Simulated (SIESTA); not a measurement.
Worked example: self-consistent single point of a (100) slab of MgH2 (cut from a parent of space group no. 136; 12 atoms in the cell) in SIESTA.

Level of theory: GGA PBE, numerical atomic orbitals DZP, PseudoDojo PBE standard norm-conserving potentials (rewritten from UPF to PSML) (SIESTA).

```xyz
12
Lattice="4.5336 0.0000 0.0000 0.0000 3.0291 0.0000 0.0000 0.0000 22.5775" Properties=species:S:1:pos:R:3 pbc="T T T"
Mg     0.0000     0.0000    10.1554
Mg     2.2668     1.5145     7.8886
H      1.3782     0.0000     7.0000
H      0.8886     1.5145     9.2668
H      3.6450     1.5145    11.0440
H      3.1554     0.0000     8.7772
Mg     0.0000     0.0000    14.6889
Mg     2.2668     1.5145    12.4222
H      1.3782     0.0000    11.5336
H      0.8886     1.5145    13.8004
H      3.6450     1.5145    15.5775
H      3.1554     0.0000    13.3107
```

Reference input (self-consistent single point, DFT, GGA PBE, numerical atomic orbitals DZP, PseudoDojo PBE standard norm-conserving potentials (rewritten from UPF to PSML)): XC.functional = GGA; XC.authors = PBE; potentials = PseudoDojo PBE standard; PAO.BasisSize = DZP; PAO.EnergyShift = 0.01 Ry; MeshCutoff = 300 Ry; kgrid.MonkhorstPack = 5 7 1; OccupationFunction = FD; ElectronicTemperature = 0.01 eV; MaxSCFIterations = 150; SCF.Mixer.Method = Pulay; SCF.Mixer.Weight = 0.25. This run's input differs from it in these lines:

```diff
@@ -38,4 +38,4 @@
 %block kgrid.MonkhorstPack
-    5   0   0  0.0
-    0   7   0  0.0
+   12   0   0  0.0
+    0  17   0  0.0
     0   0   1  0.0
```

Output, abridged:

```
        iscf     Eharris(eV)        E_KS(eV)     FreeEng(eV)     dDmax    Ef(eV) dHmax(eV)
   scf:    1    -6582.667095    -6586.554217    -6586.554217  1.825929 -3.656103  5.219103
   scf:    2    -6588.343144    -6587.478351    -6587.478351  0.058526 -4.125821  3.581654
   scf:    3    -6588.595080    -6588.146493    -6588.146493  0.103463 -5.102908  0.470130
   scf:    4    -6588.157920    -6588.153147    -6588.153147  0.007544 -5.164134  0.298007
   scf:    5    -6588.147665    -6588.151132    -6588.151132  0.006742 -3.037533  0.254638
   scf:    6    -6588.154476    -6588.153913    -6588.153913  0.006950 -5.283733  0.048646
   scf:    7    -6588.154131    -6588.154052    -6588.154052  0.001078 -5.291035  0.005432
   scf:    8    -6588.154055    -6588.154054    -6588.154054  0.000211 -5.292882  0.000856
   scf:    9    -6588.154054    -6588.154054    -6588.154054  0.000048 -5.292694  0.000413
SCF Convergence by DM+H criterion
max |DM_out - DM_in|         :     0.0000475497
max |H_out - H_in|      (eV) :     0.0004125631
SCF cycle converged after 9 iterations

Using DM_out to compute the final energy and forces

siesta: E_KS(eV) =            -6588.1541

siesta: E_KS - E_eggbox =     -6588.1541

siesta: Atomic forces (eV/Ang):
     1    0.076737    0.000000    0.069433
     2   -0.805707    0.000000    0.052262
     3    0.441341   -0.000000    0.019329
     4    0.006337    0.000000    0.048993
     5    0.020028    0.000000   -0.038304
     6    0.258585    0.000000   -0.010132
     7   -0.805795   -0.000000   -0.052044
     8    0.076743   -0.000000   -0.069849
     9    0.019986   -0.000000    0.038293
    10    0.258745   -0.000000    0.009949
    11    0.441263    0.000000   -0.019326
   [... lines left out ...]
siesta: FreeEng =     -6588.154054
   [... lines left out ...]

siesta: Cell volume =        310.043721 Ang**3

siesta: Pressure (static):
siesta:                Solid            Molecule  Units
siesta:          -0.00002742         -0.00003842  Ry/Bohr**3
siesta:          -0.00251724         -0.00352758  eV/Ang**3
siesta:          -4.03306008         -5.65180695  kBar

siesta: Electric dipole (a.u.)  =   -0.000000   -0.000000   -0.000000
siesta: Electric dipole (Debye) =   -0.000000   -0.000000   -0.000000
```

The run converged in 9 iterations. Against the reference run the free energy is nearly the same (within 1 meV/atom), the largest force stays at 0.807 eV/Å and the gap on the mesh goes from 3.291 to 3.156 eV.

The starting cell has typed, rounded lattice constants, without a prior relaxation at this level. The slab is cut from that crystal, and its faces are unrelaxed. Its lattice was rescaled by up to half a per cent. Values carry the incompleteness of an atom-centred basis.
